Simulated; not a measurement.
# One base run on Ta3N (P1, 8 atoms in the cell) and variants with one or two settings moved

```
CELL_PARAMETERS angstrom
      5.11342     0.00000     0.00000
      0.00000     5.11342     0.00000
      0.00000     0.00000     5.11342
ATOMIC_POSITIONS crystal
  Ta 0.25237 0.99798 0.49937
  Ta 0.74711 0.98459 0.51074
  Ta 0.99670 0.51888 0.24820
  Ta 0.99687 0.49918 0.74657
  Ta 0.49697 0.23739 0.00822
  Ta 0.50349 0.75626 0.99350
  N  0.99117 0.00188 0.99762
  N  0.51532 0.50384 0.49578
```

Base run A: the program with PBE, self-consistent single point.

Its settings: kpoints.mp_grid.grid = 4 4 4; hamiltonian.xc = pbe; hamiltonian.pseudopotentials = {kind: paw} (the program's default PAW files); scf.occupations.method = methfessel_paxton; scf.occupations.width = 0.2 eV.

The starting cell was generated: these elements placed on a structure prototype, without a prior relaxation; it need not be a known phase or ordering of this composition. Its atoms were displaced at random. Spin polarisation is off. In the base run, with a pressure of about -13 GPa the cell is away from its equilibrium volume at this level. In the base run, forces exceed 1 eV/Å. The program's pressure includes its estimate of the finite-basis (Pulay) stress.

ΔF is the free energy per atom less that of run A. A dash stands where there is no value to compare (another energy zero or no entropy term, no result, no spin, no clean gap, or a mesh too coarse for one). Total energies depend on the potentials, the functional and any Hubbard or dispersion term, so they are compared only between runs that share all of them.

Runs:
- B: hamiltonian.xc: pbe → r2scan [r2SCAN]
- C: kpoints.mp_grid.grid: 4 4 4 → 9 9 9
- D: scf.occupations.width: 0.2 eV → 0.1 eV
- E: scf.occupations.method: methfessel_paxton → fermi_dirac; scf.occupations.width: 0.2 eV → 0.05 eV
- F: scf.convergence.dr2_threshold: default (1e-07 eV) → 1e-06 eV
- G: scf.mixing.preconditioner: default (the program chose Kerker) → none
- H: scf.mixing.algorithm: default (the program chose MSR1) → broyden
- I: basis.precision: default → f64
- J: scf.mixing.algorithm: default (the program chose MSR1) → anderson; scf.mixing.beta: default → 0.2

```
run  ΔF (meV/atom)  pressure (GPa)  largest force (eV/Å)  k-points
---  -------------  --------------  --------------------  --------
A             0.00          -13.06                 1.798        36
B                –          -16.94                 1.863        36
C             10.9          -12.06                 1.754       365
D            -0.37          -13.04                 1.829        36
E             -3.2          -12.98                 1.811        36
F             0.00          -13.06                 1.798        36
G             0.00          -13.06                 1.798        36
H             0.00          -13.06                 1.798        36
I             0.00          -13.06                 1.798        36
J             0.00          -13.06                 1.798        36
```

Run G against A: The free energy is nearly the same (within 1 meV/atom), the pressure stays at -13.06 GPa and the largest force stays at 1.798 eV/Å.

Run D against A: The free energy hardly moves (within 1 meV/atom), the pressure hardly changes (-13.06 to -13.04 GPa) and the largest force goes from 1.798 to 1.829 eV/Å.

Run C against A: The free energy goes up by 10.9 meV/atom, the pressure goes from -13.06 to -12.06 GPa and the largest force goes from 1.798 to 1.754 eV/Å.

Keys are those of the program.
